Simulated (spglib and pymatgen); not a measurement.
# Cs$_{3}$CrF$_{7}$: one structure

A powder of Cs$_{3}$CrF$_{7}$ is tetragonal.

Simulated powder pattern, Cu Kα, λ = 1.54184 Å (kinematic, ideal powder, no thermal factors, no anomalous dispersion; the 18 strongest lines at most, above 1 %, up to 2θ = 90°):

```csv
2θ (°),I/Imax (%)
23.35,19
25.15,100
27.27,26
27.99,29
29.66,35
33.26,20
36.76,32
41.24,27
43.82,14
44.01,11
46.19,14
47.48,6.9
47.84,16
49.97,9.7
51.62,8.0
52.80,12
62.72,6.7
70.97,10
```

Problem. Index the lines and give the lattice centring and cell parameters.

Solution. Centring P, a = b = 8.5185 Å, c = 6.3751 Å, α = β = γ = 90.00°. Lines: 23.35° (210), 25.15° (201), 27.27° (211), 27.99° (002), 29.66° (220), 33.26° (310), 36.76° (212), 41.24° (222), 43.82° (410), 44.01° (312), 46.19° (411), 47.48° (331), 47.84° (203), 49.97° (421), 51.62° (402), 52.80° (412), 62.72° (413), 70.97° (532). The structure behind the pattern has space group P4/mbm (No. 127); the lines alone need not fix it.

Structure: Materials Project mp-614724, relaxed with DFT. Worked out with spglib and pymatgen to 0.01 Å.
